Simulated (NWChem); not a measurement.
C₂H₃F₂Ga; SMILES C=[CH][Ga]([F])[F]

```xyz
8

Ga    -0.0367     0.3196     0.0000
F     -0.9280     1.8195     0.0000
F      1.6936     0.5676     0.0000
C     -0.7860    -1.4508     0.0000
C      0.0181    -2.5214     0.0000
H     -1.8732    -1.5845     0.0000
H     -0.3818    -3.5426     0.0000
H      1.1098    -2.4312     0.0000
```
Atoms are numbered in this order, from 1.

Program: NWChem. Medium grid unless said otherwise, to which SCAN and Minnesota functionals are sensitive. Geometry: optimised at PBE0/def2-SVP. B3LYP is NWChem's, with the RPA form of VWN correlation.

**Question.** Among these, which level gives the highest value of “orbital gap (eV)”?
(A) LRC-wPBEh/def2-SVP
(B) BLYP/def2-SVP
(C) PBE/def2-SVP
(D) M06-L/def2-SVP

**Answer.** A, LRC-wPBEh/def2-SVP. Values: BLYP/def2-SVP 5.07; PBE/def2-SVP 5.14; M06-L/def2-SVP 5.53; LRC-wPBEh/def2-SVP 10.83
